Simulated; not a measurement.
# Al2SeTe monolayer in a perpendicular field, part 2 of 2

Aim: how the Al2SeTe monolayer screens a field along its normal, and what the field does to its bands. A positive field points along +c.

Plane-wave DFT, PBE-D3(BJ), built-in PAW (set soft_1); PAW set soft_1.

So far. Step 2 (Relaxation): The lattice constant a goes from 3.947 to 3.902 Å.

## 3. Atoms held, field 0

A sawtooth potential applies the field, turning back in the middle of the vacuum. With the dipole correction the typed value is the field outside the slab. The induced dipole is small, so the SCF threshold is tight.

The cell differs from the one that the last finished run ended in (c 40.186 → 23.017 Å).

The input, input.yaml:

```yaml
crystal:
  lattice:
    - [3.9020189053, 0.0, 0.0]
    - [-1.9510094526, 3.379247498, 0.0]
    - [0.0, 0.0, 23.0167171928]
  atoms:
    - { symbol: Te, position: [0.3333333333, 0.6666666667, 0.3910201409] }
    - { symbol: Al, position: [0.0, 0.0, 0.4504081743] }
    - { symbol: Al, position: [0.0, 0.0, 0.5614086353] }
    - { symbol: Se, position: [0.3333333333, 0.6666666667, 0.6089798591] }
kpoints:
  mp_grid: { grid: [12, 12, 1] }
  band_path:
    path: [[0, 0, 0], [0.5, 0, 0], [0.33333333, 0.33333333, 0], [0, 0, 0]]
    npoints: 16
hamiltonian:
  xc: pbe
  dispersion: d3bj
  pseudopotentials: { kind: paw, paw: { folder: soft_1 } }
scf:
  occupations: { method: fermi_dirac, width: 0.02585 }
  convergence: { dr2_threshold: 1.0e-10 }
efield:
  axis: 3
  dipole_correction: true
  ramp_position: 0.97
  ramp_width: 0.06
  amplitude: 0
output:
  dos: { projected: true, e_range: [-6, 5] }
  write_potential: true
  write_density: true
  volumetric_format: npy
  elf: true
```

Started as:

```sh
$ dft run input.yaml --threads 2 --pin off --max-ram 3072MiB --backend cpu --events-out ev --progress --plain --runs-dir out
```

Numbers of over 12 decimals in the logs are rounded to 6 here.

The log of the run:

```text
[...]
Crystal: 4 atoms, lattice volume = 303.496 Å³
Basis set: ecut = 420 eV, 5993 PW (Γ)
Bands: 23, of which v1, the nominal top of the filled ones, is band 19 counted from 1 (18 counted from 0)
Symmetry: 6 space group operations
[...]
k-points: 19 of 144 (time reversal used)
[...]
SCF iter   1: F=—  HF=-13527.370909 eV  |F-HF|=—  |Δ(HF+E_count)|=         —  Δρ=1.75e-2  dr2=1.20e0  ethr=3.10e-3  p=0.000 e·Å  D=2.51e-6 V/Å  ΔV_dip=-0.00 eV  dr2_dipole=7.96e-3  V_vac-E_F(+/−)=5.43/5.43 eV  ⟨swp⟩=10.7  Hψ=2746  notcnv=0
efield: sawtooth ramp at fractional position 0.9700 (set: `efield.ramp_position`, or a place that a band, a saddle search or an elastic batch's reference lends), width 0.0600; the density the first Hamiltonian is built on has a dipole p = 0.000 e·Å; the dipole correction subtracts the counter field D = 2.51e-6 V/Å, which shifts the + side's vacuum level by -0.00 eV against the − side's; the planar-averaged density in the ramp window peaks in size at 5.8e-6 e/Å³
[...]
SCF iter   2: F=—  HF=-13527.166255 eV  |F-HF|=—  |Δ(HF+E_count)|=   2.05e-1  Δρ=9.13e-3  dr2=3.06e-1  ethr=3.10e-3  p=-0.039 e·Å  D=-2.35e-2 V/Å  ΔV_dip=0.54 eV  dr2_dipole=1.49e-2  V_vac-E_F(+/−)=5.21/4.66 eV  ⟨swp⟩=2.2  Hψ=677  notcnv=0
[...]
SCF iter  12: F=-13527.117278 eV  HF=-13527.117278 eV  |F-HF|=9.09e-12  |Δ(HF+E_count)|=  4.67e-10  Δρ=6.19e-8  dr2=3.01e-11  ethr=1.00e-12  p=-0.012 e·Å  D=-6.88e-3 V/Å  ΔV_dip=0.16 eV  dr2_dipole=7.92e-12  V_vac-E_F(+/−)=4.56/4.40 eV  ⟨swp⟩=3.6  Hψ=1173  notcnv=0
SCF 1 converged in 12 iterations: F = -13527.117278 eV  dr2 = 3.01e-11
[...]
NSCF: frozen V_eff on 49 k-points
efield: sawtooth ramp at fractional position 0.9700 (kept from the solve that this one continues, or follows in the run), width 0.0600; the density the first Hamiltonian is built on has a dipole p = -0.012 e·Å; the dipole correction subtracts the counter field D = -6.88e-3 V/Å, which shifts the + side's vacuum level by +0.16 eV against the − side's; the planar-averaged density in the ramp window peaks in size at 5.8e-6 e/Å³
WARN: The output density's exchange-correlation potential varies sharply where the density is thin. Do not read a vacuum level from v_tot or v_xc, or from such a field of the output density. On a cell that repeats whose density bears no net charge and no dipole along the vacuum's axis use v_es (v_loc + v_h of the components); under efield.dipole_correction with no amplitude use v_es + v_field, which holds any externa [...]
SCF converged after 12 iterations
Free energy (F): -13527.117278 eV
[...]
Internal energy: -13527.117278 eV  (E = F + TS)
E sigma→0 (E₀):  -13527.117278 eV
Fermi energy:    -0.521775 eV
Dipole field:    D = -0.006879 V/Å  (p = -0.011538 e·Å, saw-weighted, corrected)
Work function:   Φ+ = 4.5553 eV   Φ− = 4.3970 eV
Levels:          The Fermi level and band energies are counted from a zero that moves with the ramp; work functions are not
[...]
--- Band table (eV; the first three rows and the last of 19) ---
  k-point 0: bands = [... 15 lower, -2.9069, -1.8069, -1.2978, -1.2978, 0.6349, 2.2858, 2.7874, 2.7874]
  k-point 1: bands = [... 15 lower, -2.9905, -1.9516, -1.6740, -1.4347, 1.0301, 2.3755, 2.8074, 2.9257]
  k-point 2: bands = [... 15 lower, -3.2005, -3.0078, -1.7595, -1.6642, 1.4240, 1.9546, 3.0924, 3.1907]
  k-point 18: bands = [... 15 lower, -4.8686, -3.6749, -2.8484, -2.7995, 0.3446, 2.0682, 2.5172, 3.3406]
```

Run time: 15 s. Hardware: 2 threads of Arm Neoverse V1, shared host; peak memory 0.56 GiB.

In the SCF lines HF is the Harris–Foulkes energy and dr2 the Hartree energy of the density residual, in eV; the loop may stop once dr2 is under the threshold and the program's other checks hold. Hψ counts applications of the Hamiltonian.

This step gave:

```yaml
gap_on_the_k_mesh: 1.568 eV
dipole_along_the_normal: -0.01154 e·Å
gap_along_the_path: 1.568 eV
smallest_direct_gap_along_the_path: 1.933 eV
step_between_the_vacuum_levels: 0.1583 eV
ionisation_energy_upper_face: 5.331 eV
electron_affinity_upper_face: 3.763 eV
ionisation_energy_lower_face: 5.173 eV
gap_the_smaller_of_path_and_mesh: 1.568 eV
```

Running mean over a fixed 2.7 Å (it still follows the layers) of the planar mean; the ramp of the sawtooth is left out. Table of electron's electrostatic potential energy less the Fermi level by z:

z (Å), electron's electrostatic potential energy less the Fermi level (eV) and a bar from the least value:
```
      3.5       4.40 #############################
      4.0       4.40 #############################
      4.5       4.40 #############################
      5.0       4.39 #############################
      5.5       4.38 #############################
      6.0       4.32 #############################
      6.5       4.10 ############################
      7.0       3.18 #########################
      7.5       1.45 ####################
      8.0      -0.40 ##############
      8.5      -2.50 #######
      9.0      -3.88 ##
      9.5      -4.63 
     10.0      -4.00 ##
     10.5      -2.70 ######
     11.0      -1.44 ##########
     11.5      -0.86 ############
     12.0      -1.20 ###########
     12.5      -1.95 #########
     13.0      -2.71 ######
     13.5      -3.13 #####
     14.0      -2.31 ########
     14.5      -0.98 ############
     15.0       0.93 ##################
     15.5       2.51 #######################
     16.0       3.73 ###########################
     16.5       4.36 #############################
     17.0       4.51 ##############################
     17.5       4.54 ##############################
     18.0       4.55 ##############################
     18.5       4.55 ##############################
     19.0       4.56 ##############################
     19.5       4.56 ##############################
```

The density of states has structure finer than the step of the table below, so its rows give means over 0.2 eV, whole bins alone (the curve runs from -6 to 2.79 eV). Peaks (eV: height): -4.04: 10.8, -3.27: 6.00, -3.02: 6.92, -2.47: 7.45, -2.09: 4.94, 1.99: 6.99, 2.52: 6.11.

Table of density of states by energy, zero at the Fermi level of the run, which the smearing sets inside the gap; means over each step:

```tsv
energy (eV)	density of states (states/eV a cell)
-5.8	2.16
-5.6	1.05
-5.4	0.831
-5.2	0.670
-5.0	0.678
-4.8	1.04
-4.6	1.07
-4.4	1.19
-4.2	2.35
-4.0	5.02
-3.8	2.72
-3.6	2.82
-3.4	3.43
-3.2	3.53
-3.0	4.75
-2.8	3.13
-2.6	3.26
-2.4	3.53
-2.2	2.51
-2.0	2.96
-1.8	2.03
-1.6	1.87
-1.4	2.00
-1.2	2.91
-1.0	0.669
-0.8	0.196
-0.6	0
-0.4	0
-0.2	0
0.0	0
0.2	0
0.4	0
0.6	0
0.8	0.380
1.0	2.10
1.2	2.36
1.4	1.50
1.6	1.34
1.8	1.76
2.0	2.57
2.2	1.20
2.4	2.30
2.6	4.62
```

Projected DOS per atom over height of the atomic layer and energy from the Fermi level. Layers: Te Al Al Se from below.

Ten even steps from '0' (0.00 states/eV) to '9' (2.02 states/eV), each cell a mean:
```
2552
1220
1231
1121
1231
0000
0000
0000
0000
3101
4212
4211
6311
7207
6217
2129
3225
3226
0012
1001
1100
3311
```
Columns: height of the atomic layer (Å) from 9 to 14.0 (not evenly spaced); rows upwards: energy from the Fermi level (eV) from -5.96 to 2.77.

The electronic bands at the labelled points (eV, zero at the Fermi level of the run, which the smearing sets inside the gap):

```tsv
point	band 16	band 17	band 18	band 19	band 20	band 21	band 22	band 23
Γ	-2.39	-1.29	-0.78	-0.78	1.16	2.81	3.31	3.31
halfway	-3.15	-2.93	-1.60	-1.21	1.46	2.32	3.48	3.84
M	-3.36	-2.65	-2.18	-2.18	0.79	1.62	2.49	2.85
halfway	-3.60	-3.26	-2.48	-2.15	1.17	2.31	2.97	3.41
K	-4.35	-3.15	-2.33	-2.28	0.87	2.59	3.04	3.86
halfway	-3.44	-3.06	-2.39	-1.24	1.99	2.75	3.20	3.89
Γ	-2.39	-1.29	-0.78	-0.78	1.16	2.81	3.31	3.31
```

ELF in the ca plane at fractional y = 0.667, with atoms of Te and Se within 0.2 Å of it. It is the smooth field of the valence electrons, not physical close to the nuclei.

Ten even steps from '0' (0.00) to '9' (0.88), each cell a mean:
```
00000000000000001123455544566434544211000000
00000000000000000001234434677533321000000000
00000000000000001234566644565434554321000000
00000000000000246777678763232247888776420000
00000000000002478875446763101257888899752100
00000000000013689852013552000257744799864100
00000000000013689840002552000257621699974200
00000000000013689852114653000258855799864100
00000000000002468875456763111257888898742000
00000000000000135677678763333346888765310000
```
Columns run along c (16.0 Å, from fractional 0.07 to 0.77 of the cell), rows up along a (3.9 Å). Atoms in or near the plane, at fractional coordinates: Te at (0.39, 0.33), Se at (0.61, 0.33).

Electrostatic potential energy in the ca plane at fractional y = 0.667, with atoms of Te and Se within 0.2 Å of it. With pseudopotentials it is smooth inside the atoms' cores, unlike the true potential.

Values in eV, 6 rows by 16 columns, each cell a mean:
```
  4   4   4   4   4   4   3   1  -3  -1   0  -4   0   3   4   4
  4   4   4   4   4   4   2   0  -2  -1   0  -3   0   3   4   4
  4   4   4   4   4   3  -4 -17  -5   2   2  -3 -13  -1   4   4
  4   4   4   4   4   3 -12  -6 -12   2   3  -9  -3  -7   4   4
  4   4   4   4   4   3 -11 -13 -11   2   3  -8  -9  -6   4   4
  4   4   4   4   4   4  -1 -11  -3   1   1  -2  -7   1   4   4
```
Columns run along c (16.0 Å, from fractional 0.07 to 0.77 of the cell; values clipped at the 3rd and 97th percentile), rows up along a (3.9 Å). Atoms in or near the plane, at fractional coordinates: Te at (0.39, 0.33), Se at (0.61, 0.33).

Valence density in the ca plane at fractional y = 0.667, with atoms of Te and Se within 0.2 Å of it. It is the smooth field of the valence electrons, not physical close to the nuclei.

Values in e/Å³, 6 rows by 16 columns, each cell a mean:
```
 0  0  0  0  0  0  0  0  0  0  0  0  0  0  0  0
 0  0  0  0  0  0  0  0  0  0  0  0  0  0  0  0
 0  0  0  1  1  0  0  0  1  0  0  0  0  0  0  0
 0  0  0  9  3  0  0  0 16  2  0  0  0  0  0  0
 0  0  0  6  2  0  0  0  9  2  0  0  0  0  0  0
 0  0  0  1  0  0  0  0  0  0  0  0  0  0  0  0
```
Columns run along c (16.0 Å, from fractional 0.24 to 0.93 of the cell), rows up along a (3.9 Å). Atoms in or near the plane, at fractional coordinates: Te at (0.39, 0.33), Se at (0.61, 0.33).

The gap is 1.57 eV, with the valence edge 5.33 eV and the conduction edge 3.76 eV under the upper vacuum level. Spin-orbit coupling, left out in this run, matters for the bands of elements this heavy.

## 4. Single point, field 0.1 V/Å

Edit input.yaml of step 3 so:

```diff
@@ -25,7 +25,6 @@
   dipole_correction: true
-  ramp_position: 0.97
-  ramp_width: 0.06
-  amplitude: 0
+  ramp_position: 0.9522
+  ramp_width: 0.0878
+  amplitude: 0.1
 output:
-  dos: { projected: true, e_range: [-6, 5] }
   write_potential: true
@@ -33,2 +32 @@
   volumetric_format: npy
-  elf: true
```

The log of the run:

```text
[...]
Crystal: 4 atoms, lattice volume = 303.496 Å³
Basis set: ecut = 420 eV, 5993 PW (Γ)
Bands: 23, of which v1, the nominal top of the filled ones, is band 19 counted from 1 (18 counted from 0)
Symmetry: 6 space group operations
[...]
k-points: 19 of 144 (time reversal used)
[...]
--- Band table (eV; the first three rows and the last of 19) ---
  k-point 0: bands = [... 15 lower, -2.8846, -1.8048, -1.3213, -1.3213, 0.6522, 2.2567, 2.7885, 2.7885]
  k-point 1: bands = [... 15 lower, -2.9682, -1.9725, -1.6766, -1.4581, 1.0479, 2.3659, 2.7695, 2.9268]
  k-point 2: bands = [... 15 lower, -3.1784, -3.0328, -1.7828, -1.6648, 1.4377, 1.9449, 3.0873, 3.1909]
  k-point 18: bands = [... 15 lower, -4.8898, -3.6612, -2.8638, -2.8015, 0.3402, 2.0603, 2.5139, 3.3349]
[key lines of the parts left out:]
SCF converged after 12 iterations
Free energy (F): -13527.118703 eV
Fermi energy:    -0.530779 eV
Dipole field:    D = 0.023879 V/Å  (p = 0.040050 e·Å, saw-weighted, corrected)
```

Run time: 15 s. Hardware: 2 threads; peak memory 0.51 GiB.

The dipole is 0.0400 e·Å, 0.0516 e·Å from its value without field, and the gap 1.598 eV.

## 5. Atoms held, field -0.1 V/Å

Edit input.yaml of step 4 so:

```diff
@@ -27,3 +27,3 @@
   ramp_width: 0.0878
-  amplitude: 0.1
+  amplitude: -0.1
 output:
```

The log of the run:

```text
[...]
Crystal: 4 atoms, lattice volume = 303.496 Å³
Basis set: ecut = 420 eV, 5993 PW (Γ)
Bands: 23, of which v1, the nominal top of the filled ones, is band 19 counted from 1 (18 counted from 0)
Symmetry: 6 space group operations
[...]
k-points: 19 of 144 (time reversal used)
[...]
--- Band table (eV; the first three rows and the last of 19) ---
  k-point 0: bands = [... 15 lower, -2.9290, -1.8089, -1.2742, -1.2742, 0.6173, 2.3117, 2.7859, 2.7859]
  k-point 1: bands = [... 15 lower, -3.0125, -1.9312, -1.6707, -1.4111, 1.0118, 2.3817, 2.8321, 2.9242]
  k-point 2: bands = [... 15 lower, -3.2225, -2.9826, -1.7361, -1.6632, 1.4095, 1.9629, 3.0864, 3.1902]
  k-point 18: bands = [... 15 lower, -4.8471, -3.6896, -2.8316, -2.7973, 0.3488, 2.0758, 2.5203, 3.3457]
[key lines of the parts left out:]
SCF converged after 12 iterations
Free energy (F): -13527.121012 eV
Fermi energy:    -0.512933 eV
Dipole field:    D = -0.037635 V/Å  (p = -0.063122 e·Å, saw-weighted, corrected)
```

Wall time 15 s (2 threads); peak memory 0.51 GiB; 30 s of CPU time.

The dipole is -0.0631 e·Å, -0.0516 e·Å from its value without field, and the gap 1.538 eV.

## 6. Response, atoms held

This step: plane-wave DFT, PBE-D3(BJ), built-in PAW (set soft_1); response to a field along the normal, atoms held; PAW set soft_1.

The dipoles give the slope, and the difference of two potentials shows where the field is screened.

Numbers from this step:

| Quantity | Value |
| --- | --- |
| equivalent conductor thickness p/(ε₀AE) | 7.079 Å |
| distance between the outer atoms | 5.017 Å |

The dipole of the cell by applied field:

```tsv
applied field (V/Å)	dipole of the cell (e·Å)
-0.1000	-0.0631
0.0000	-0.0115
0.1000	0.0400
```

Local field over the applied field, running mean. From the potentials at -0.1 and 0.1 V/Å; running mean over 2.5 Å. Local field over applied field against z:

```tsv
z (Å)	local field over applied field
4.03	0.999
4.46	0.997
4.89	0.993
5.18	0.988
5.61	0.972
6.04	0.937
6.47	0.870
6.91	0.760
7.19	0.667
7.62	0.517
8.06	0.362
8.49	0.219
8.92	0.111
9.35	0.0638
9.64	0.0603
10.07	0.0692
10.50	0.0840
10.93	0.109
11.36	0.139
11.65	0.147
12.08	0.133
12.52	0.110
12.95	0.101
13.38	0.105
13.67	0.119
14.10	0.178
14.53	0.292
14.96	0.438
15.39	0.591
15.82	0.736
16.11	0.820
16.54	0.910
16.97	0.959
17.41	0.983
17.84	0.993
18.13	0.996
18.56	0.998
18.99	0.999
```

Electrons, planar mean, per unit field. Table of induced electron density by z:

z (Å), induced electron density (e/Å³ per V/Å) and a bar from the least value:
```
      4.5    0.00001 ################
      5.0    0.00004 ################
      5.5    0.00011 ################
      6.0    0.00029 #################
      6.5    0.00073 ###################
      7.0    0.00166 #######################
      7.5    0.00304 #############################
      8.0    0.00316 ##############################
      8.5    0.00116 #####################
      9.0    0.00084 ####################
      9.5    0.00022 #################
     10.0   -0.00108 ###########
     10.5   -0.00116 ##########
     11.0    0.00050 ##################
     11.5    0.00030 #################
     12.0   -0.00076 ############
     12.5    0.00019 #################
     13.0    0.00139 ######################
     13.5   -0.00007 ###############
     14.0   -0.00078 ############
     14.5   -0.00178 ########
     15.0   -0.00347 
     15.5   -0.00257 ####
     16.0   -0.00123 ##########
     16.5   -0.00050 #############
     17.0   -0.00019 ###############
     17.5   -0.00007 ###############
     18.0   -0.00002 ################
     18.5   -0.00001 ################
```

The smaller of the gaps on the path and on the k-mesh, counted as 0 under 0.03 eV. The gap by applied field:

```tsv
applied field (V/Å)	gap (eV)
-0.1000	1.54
0.0000	1.57
0.1000	1.60
```

By hand: between -0.1 and 0.1 V/Å the dipole changes by 0.1032 e·Å, a slope of 0.5159 e·Å²/V. A perfect conductor of thickness t has p = ε₀AEt, so t = 180.95 × 0.5159 / 13.186 = 7.08 Å (e/ε₀ = 180.95 V·Å, A in Å²).

The induced dipole is that of a conductor 7.08 Å thick.

## 7. Outcome

| Item | Value |
| --- | --- |
| gap without field | 1.57 eV |
| ionisation energy, upper face | 5.33 eV |
| electron affinity, upper face | 3.76 eV |
| step between the vacuum levels | 0.158 eV |
| equivalent conductor thickness, atoms held | 7.08 Å |

The induced dipole equals that of a perfect conductor 7.08 Å thick, while the outer atoms lie 5.02 Å apart; an out-of-plane ε follows only once a thickness t is chosen, by 1 − 1/ε = 7.08 Å / t. The two faces differ: the vacuum level above lies 0.16 eV higher than the one below. The gap goes from 1.57 eV to 1.54 eV at -0.1 V/Å. Semilocal functionals give gaps that are too small, and excitons are not included. Spin-orbit coupling is left out, which matters for the bands of elements this heavy.

[Logs are printed without paths, hosts, clocks, repeated set-up lines and the standing remarks that a program may print on its own settings, such as how far it seeks lower states.]

[Hosts, paths, dates, database ids (printed as entryN), source tags and the programs' standing remarks are cut or masked in the printed files.]

[Maps of the electrostatic potential energy from the program leave out the sawtooth potential of an applied field or a dipole correction, so their vacuum need not be flat; planar profiles and work functions include it.]

[The density of states shown here was stored with 400 of the rows of the run's finer table, so its peaks can read low, often by over a quarter, or be missed, and its means over a window can be off by a tenth or more.]
